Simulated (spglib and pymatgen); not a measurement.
This cell was written in a non-standard basis with a shifted origin.

```cif
data_Cs4Ga2Li6O8
_chemical_formula_sum 'Cs4 Ga2 Li6 O8'
_space_group_name_H-M_alt 'P 1'
_space_group_IT_number 1
_cell_length_a 15.71677
_cell_length_b 8.26041
_cell_length_c 11.33596
_cell_angle_alpha 114.164
_cell_angle_beta 54.846
_cell_angle_gamma 162.051
loop_
_space_group_symop_operation_xyz
  'x, y, z'
loop_
_atom_site_label
_atom_site_type_symbol
_atom_site_fract_x
_atom_site_fract_y
_atom_site_fract_z
_atom_site_occupancy
Cs1 Cs 0.63911 0.35957 0.52322 1
Cs2 Cs 0.11627 0.31389 0.02322 1
Cs3 Cs 0.89419 0.86973 0.76814 1
Cs4 Cs 0.37135 0.82405 0.26814 1
Ga1 Ga 0.00523 0.59181 0.64568 1
Ga2 Ga 0.00523 0.59181 0.14568 1
Li1 Li 0.26496 0.11127 0.38595 1
Li2 Li 0.74550 0.07235 0.90541 1
Li3 Li 0.50523 0.59181 0.14568 1
Li4 Li 0.50523 0.59181 0.64568 1
Li5 Li 0.26496 0.11127 0.88595 1
Li6 Li 0.74550 0.07235 0.40541 1
O1 O 0.03894 0.51085 0.95400 1
O2 O 0.50720 0.74413 0.33736 1
O3 O 0.20650 0.14273 0.10238 1
O4 O 0.74218 0.21409 0.60238 1
O5 O 0.80396 0.04089 0.68898 1
O6 O 0.97152 0.67277 0.83736 1
O7 O 0.26828 0.96953 0.18898 1
O8 O 0.50326 0.43949 0.45400 1
```

Q: Reduce this cell to its standard setting and name the space group.

A: Orthorhombic, point group mmm, Pearson symbol oI40; the primitive cell holds 20 atoms. Sites, in one of the equivalent choices of origin:

Space group Ibam (No. 72); a = 5.091 Å, b = 10.128 Å, c = 12.018 Å, α = β = γ = 90.00°

```
atom  site  symmetry       x       y       z
----  ----  --------  ------  ------  ------
Cs      8j       ..m  0.2386  0.3725  0.0000
Li      8g       .2.  0.0000  0.2597  0.2500
Li      4b       222  0.0000  0.5000  0.2500
Ga      4a       222  0.0000  0.0000  0.2500
O      16k         1  0.2322  0.1175  0.1758
```

The structure is the DFT-relaxed one (GGA, GGA+U or r2SCAN) of Materials Project entry mp-555140. Worked out with spglib and pymatgen to 0.01 Å.
